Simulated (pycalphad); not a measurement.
CALPHAD calculation (pycalphad, COST 507 light-alloy database (1999)), 1 atm. The database dates from 1999; later assessments differ in places, in temperatures and in the compounds included. Not assessed as a whole: an extrapolation from subsystems, which can miss ternary compounds. Amounts are mole fractions of atoms.

Question: Give the equilibrium state of Al-0.8007Zn-0.3059Mg-13.51Cu (wt.%) at 460 K.

Answer: fcc, fraction 0.811, with 1.1 Zn, 0.15 Mg, 0.08 Cu wt.%; ALCU_THETA, fraction 0.180, with no Zn, no Mg, 54.0 Cu wt.%; SPHASE, fraction 0.009, with no Zn, 17.1 Mg, 44.8 Cu wt.%.

Question: Give the equilibrium state of Al-0.8007Zn-0.3059Mg-13.51Cu (wt.%) at 540 K.

Answer: fcc, fraction 0.815, with 1.1 Zn, 0.41 Mg, 0.33 Cu wt.%; ALCU_THETA, fraction 0.185, with no Zn, no Mg, 53.9 Cu wt.%.

Database names, with the compositions (at.%) that they take in these runs: ALCU_THETA: Al 67 Cu 32; SPHASE: Al 50 Mg 25 Cu 25. An entry "none" or "no" means that the model of the phase leaves that element out.
